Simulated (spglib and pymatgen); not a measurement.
# LiZnPH₂O₅: one structure

Space group Pna2₁ (No. 33); a = 10.804 Å, b = 8.165 Å, c = 5.066 Å, α = β = γ = 90.00°

| atom | site | symmetry | x | y | z |
|---|---|---|---|---|---|
| Li | 4a | 1 | 0.1840 | 0.3131 | 0.7977 |
| Zn | 4a | 1 | 0.1275 | 0.1201 | 0.2993 |
| H | 4a | 1 | 0.0462 | 0.6767 | 0.3300 |
| H | 4a | 1 | 0.0007 | 0.5268 | 0.1661 |
| P | 4a | 1 | 0.3336 | 0.4100 | 0.3015 |
| O | 4a | 1 | 0.2248 | 0.3113 | 0.4230 |
| O | 4a | 1 | 0.1668 | 0.0865 | 0.9220 |
| O | 4a | 1 | 0.1867 | 0.9251 | 0.4971 |
| O | 4a | 1 | 0.4561 | 0.3217 | 0.3650 |
| O | 4a | 1 | 0.0141 | 0.4124 | 0.8328 |

Primitive lattice vectors (Å):
```
10.8039   0.0000   0.0000
 0.0000   8.1647   0.0000
 0.0000   0.0000   5.0662
```

Q: Give the reciprocal lattice vectors (with 2π) and the volume of the Brillouin zone.

A: rows in 1/Å:
```
0.5816  0.0000  0.0000
0.0000  0.7696  0.0000
0.0000  0.0000  1.2402
```

Zone volume 0.5551 Å⁻³.

Q: Reduce the Γ-centred 3×4×7 Monkhorst–Pack mesh by symmetry and time reversal: how many points are left?

A: 24 of 84.

Structure: Materials Project mp-24585, relaxed with DFT. Analysis: spglib and pymatgen, 0.01 Å.
